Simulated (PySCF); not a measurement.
Input file for PySCF: R-HF/3-21G on C4H10O (SMILES CCC(C)O).

```python
from pyscf import gto, scf, dft, mp
from pyscf.data.elements import chemcore

mol = gto.M(
    atom='''
    C     1.95444649   -0.31205805    0.13175447
    C     0.70748514    0.33102756   -0.46539193
    C    -0.58562190   -0.08483962    0.23382342
    C    -1.80308179    0.64480757   -0.31634550
    O    -0.77433307   -1.50295111    0.18453708
    H     1.87908433   -1.39924450    0.10814604
    H     2.85151832   -0.01793705   -0.41566605
    H     2.08597774   -0.01217562    1.17416738
    H     0.62330120    0.07357188   -1.52854738
    H     0.79074974    1.42135926   -0.42233743
    H    -0.49160752    0.12964180    1.30235984
    H    -1.70567739    1.72477379   -0.18787930
    H    -1.91988411    0.44574836   -1.38618894
    H    -2.70790833    0.31439725    0.19426785
    H    -0.90444882   -1.75612152   -0.73722006
    ''',
    basis='3-21g',
    charge=0, spin=0, verbose=3, max_memory=1800)
mf = scf.RHF(mol)
mf.conv_tol = 1e-8
mf.max_cycle = 100
mf.kernel()
if not mf.converged:
    mf = mf.newton().run(mf.mo_coeff, mf.mo_occ)
```

Program output:

```
converged SCF energy = -230.867845063791
```

The calculation finished and met its thresholds.

Cost: roughly 0.3 core-seconds.
